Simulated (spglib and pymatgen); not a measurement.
```yaml
crystal:
  lattice:
    - [10.72040, 0.00000, 0.00000]
    - [0.00000, 7.06277, 0.00000]
    - [0.00000, 0.00000, 9.44867]
  atoms:
    - { symbol: Tl, position: [0.19541, 0.75000, 0.28990] }
    - { symbol: Tl, position: [0.80459, 0.25000, 0.71010] }
    - { symbol: Tl, position: [0.30459, 0.25000, 0.78990] }
    - { symbol: Tl, position: [0.69541, 0.75000, 0.21010] }
    - { symbol: Ga, position: [0.06210, 0.75000, 0.81387] }
    - { symbol: Ga, position: [0.93790, 0.25000, 0.18613] }
    - { symbol: Ga, position: [0.43790, 0.25000, 0.31387] }
    - { symbol: Ga, position: [0.56210, 0.75000, 0.68613] }
    - { symbol: Cl, position: [0.06622, 0.99967, 0.67656] }
    - { symbol: Cl, position: [0.93378, 0.00033, 0.32344] }
    - { symbol: Cl, position: [0.43378, 0.00033, 0.17656] }
    - { symbol: Cl, position: [0.56622, 0.99967, 0.82344] }
    - { symbol: Cl, position: [0.56622, 0.50033, 0.82344] }
    - { symbol: Cl, position: [0.43378, 0.49967, 0.17656] }
    - { symbol: Cl, position: [0.93378, 0.49967, 0.32344] }
    - { symbol: Cl, position: [0.06622, 0.50033, 0.67656] }
    - { symbol: Cl, position: [0.10843, 0.25000, 0.06149] }
    - { symbol: Cl, position: [0.89157, 0.75000, 0.93851] }
    - { symbol: Cl, position: [0.39157, 0.75000, 0.56149] }
    - { symbol: Cl, position: [0.60843, 0.25000, 0.43851] }
    - { symbol: Cl, position: [0.23111, 0.75000, 0.94257] }
    - { symbol: Cl, position: [0.76889, 0.25000, 0.05743] }
    - { symbol: Cl, position: [0.26889, 0.25000, 0.44257] }
    - { symbol: Cl, position: [0.73111, 0.75000, 0.55743] }
```

Convert this structure to an XYZ file.


```xyz
24
Lattice="10.7204 0.0000 0.0000 0.0000 7.0628 0.0000 0.0000 0.0000 9.4487" Properties=species:S:1:pos:R:3 pbc="T T T"
Tl     2.0949     5.2971     2.7392
Tl     8.6255     1.7657     6.7095
Tl     3.2653     1.7657     7.4635
Tl     7.4551     5.2971     1.9852
Ga     0.6657     5.2971     7.6900
Ga    10.0547     1.7657     1.7587
Ga     4.6945     1.7657     2.9657
Ga     6.0259     5.2971     6.4830
Cl     0.7099     7.0604     6.3926
Cl    10.0105     0.0023     3.0561
Cl     4.6503     0.0023     1.6683
Cl     6.0701     7.0604     7.7804
Cl     6.0701     3.5337     7.7804
Cl     4.6503     3.5291     1.6683
Cl    10.0105     3.5291     3.0561
Cl     0.7099     3.5337     6.3926
Cl     1.1624     1.7657     0.5810
Cl     9.5580     5.2971     8.8677
Cl     4.1978     5.2971     5.3053
Cl     6.5226     1.7657     4.1433
Cl     2.4776     5.2971     8.9060
Cl     8.2428     1.7657     0.5426
Cl     2.8826     1.7657     4.1817
Cl     7.8378     5.2971     5.2670
```

Structure: Materials Project mp-570609, relaxed with DFT. Analysis: spglib and pymatgen, 0.01 Å.
